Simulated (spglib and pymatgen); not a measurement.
Space group P-62m (No. 189); a = b = 7.4718 Å, c = 3.9435 Å, α = β = 90.00°, γ = 120.00°

| atom | site | symmetry | x | y | z |
|---|---|---|---|---|---|
| Y | 3g | m2m | 0.4070 | 0.4070 | 0.5000 |
| In | 3f | m2m | 0.0000 | 0.2552 | 0.0000 |
| Rh | 2c | -6.. | 0.3333 | 0.6667 | 0.0000 |
| Rh | 1b | -62m | 0.0000 | 0.0000 | 0.5000 |

All In atoms are moved by 0.15 Å along [001], the rest is kept.

### Question
What space group results, and how do the sites split?

### Answer
Trigonal, point group 3m (order 6, from 12), Pearson symbol hP9. (No energy is implied.) Sites in one of the equivalent settings:

Space group P31m (No. 157); a = 7.472 Å, b = 7.472 Å, c = 3.944 Å, α = 90.00°, β = 90.00°, γ = 120.00°

| atom | site | symmetry | x | y | z |
|---|---|---|---|---|---|
| Y | 3c | ..m | 0.4070 | 0.4070 | 0.5000 |
| In | 3c | ..m | 0.7448 | 0.7448 | 0.0380 |
| Rh | 2b | 3.. | 0.3333 | 0.6667 | 0.0000 |
| Rh | 1a | 3.m | 0.0000 | 0.0000 | 0.5000 |

The structure is the DFT-relaxed one (GGA, GGA+U or r2SCAN) of Materials Project entry mp-31347. Worked out with spglib and pymatgen to 0.01 Å.
